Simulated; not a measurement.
Model: beta-cristobalite SiO2(100) with geminal silanols, 2x2 cell, lowest Si atoms H-capped and held; cell 10.3 x 10.3 Å; in-plane lattice constant set by hand; about 5 Å thick over its heavy atoms, 20 atoms held. Method: PBE-D3(BJ) (plane waves to 420 eV, PAW). k mesh 1 x 1 x 1. The slab states were run without spin polarisation. Results hold for this slab, coverage and mesh. All energies are electronic energies at 0 K, without vibrations. Relaxed states are local minima reached from one prepared geometry each.

One H2S a cell is brought to beta-cristobalite SiO2(100) with geminal silanols. Relaxed result near the molecule:

```
atom   x (Å)  y (Å)  z (Å)
-----  -----  -----  -----
Si(3)  5.285  5.530  5.723
O(42)  9.261  5.860  6.798
H(43)  8.334  5.597  6.587
H(47)  6.530  9.624  7.294
O(48)  6.666  5.138  6.564
H(49)  6.588  4.337  7.106
O(50)  4.126  5.891  6.804
H(51)  3.177  5.669  6.635
S(b0)  6.243  8.010  8.783
H(b1)  7.172  7.203  8.218
H(b2)  5.229  7.357  8.155
```

Problem. What is the adsorption energy against the free H2S and the slab before, and how much of it is dispersion?

Solution. -0.51 eV (negative: bound); the D3 term gives -0.19 eV of it. Its closest contact to the surface is S(b0) to H(47) at 2.21 Å.

The cristobalite slab is an idealised model of a hydroxylated silica surface, not a relaxed bulk phase.
